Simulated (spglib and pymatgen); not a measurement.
Tb2NiSb4: tetragonal, a = 4.3150 Å, b = 4.3150 Å, c = 9.3888 Å, α = 90.00°, β = 90.00°, γ = 90.00°.

Question: Give the spacings of the planes (-2 3 1) and (-1 1 0) and the angle between them.

Answer: d(-2 3 1) = 1.187 Å, d(-1 1 0) = 3.051 Å, angle between normals 13.4°; both lie in the zone [-1 -1 1].

Question: Compute d for (3 3 -1) and (322) and their interplanar angle.

Answer: d(3 3 -1) = 1.011 Å, d(322) = 1.160 Å, angle between normals 23.4°; both lie in the zone [8 -9 -3].

Question: Give the spacings of the planes (023) and (3 3 -1) and the angle between them.

Answer: d(023) = 1.776 Å, d(3 3 -1) = 1.011 Å, angle between normals 58.8°; both lie in the zone [-11 9 -6].

The structure is the DFT-relaxed one (GGA, GGA+U or r2SCAN) of Materials Project entry mp-1217712. By spglib and pymatgen, symprec 0.01 Å.
